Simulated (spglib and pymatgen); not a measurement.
Space group P3m1 (No. 156); a = b = 3.185 Å, c = 34.700 Å, α = β = 90.00°, γ = 120.00°

| atom | site | symmetry | x | y | z |
|---|---|---|---|---|---|
| Mo | 1a | 3m. | 0.0000 | 0.0000 | 0.2816 |
| W | 1c | 3m. | 0.6667 | 0.3333 | 0.0940 |
| W | 1c | 3m. | 0.6667 | 0.3333 | 0.4699 |
| W | 1a | 3m. | 0.0000 | 0.0000 | 0.6574 |
| S | 1c | 3m. | 0.6667 | 0.3333 | 0.3263 |
| S | 1c | 3m. | 0.6667 | 0.3333 | 0.7023 |
| S | 1a | 3m. | 0.0000 | 0.0000 | 0.0491 |
| S | 1a | 3m. | 0.0000 | 0.0000 | 0.4250 |
| S | 1a | 3m. | 0.0000 | 0.0000 | 0.1390 |
| S | 1a | 3m. | 0.0000 | 0.0000 | 0.5148 |
| S | 1c | 3m. | 0.6667 | 0.3333 | 0.2369 |
| S | 1c | 3m. | 0.6667 | 0.3333 | 0.6124 |

The cell is strained by +3 % along [001]; perpendicular directions and fractional coordinates are kept.

Question: Give the symmetry of the changed crystal and its independent sites.

Answer: Trigonal, point group 3m (order 6, from 6), Pearson symbol hP12. (No energy is implied.) Sites in one of the equivalent settings:

Space group P3m1 (No. 156); a = b = 3.1846 Å, c = 35.7412 Å, α = β = 90.00°, γ = 120.00°

```csv
atom,site,symmetry,x,y,z
Mo,1a,3m.,0.0000,0.0000,0.2816
W,1c,3m.,0.6667,0.3333,0.0940
W,1c,3m.,0.6667,0.3333,0.4699
W,1a,3m.,0.0000,0.0000,0.6574
S,1c,3m.,0.6667,0.3333,0.3263
S,1c,3m.,0.6667,0.3333,0.7023
S,1a,3m.,0.0000,0.0000,0.0491
S,1a,3m.,0.0000,0.0000,0.4250
S,1a,3m.,0.0000,0.0000,0.1390
S,1a,3m.,0.0000,0.0000,0.5148
S,1c,3m.,0.6667,0.3333,0.2369
S,1c,3m.,0.6667,0.3333,0.6124
```

The structure is the DFT-relaxed one (GGA, GGA+U or r2SCAN) of Materials Project entry mp-1029246. Analysis: spglib and pymatgen, 0.01 Å.
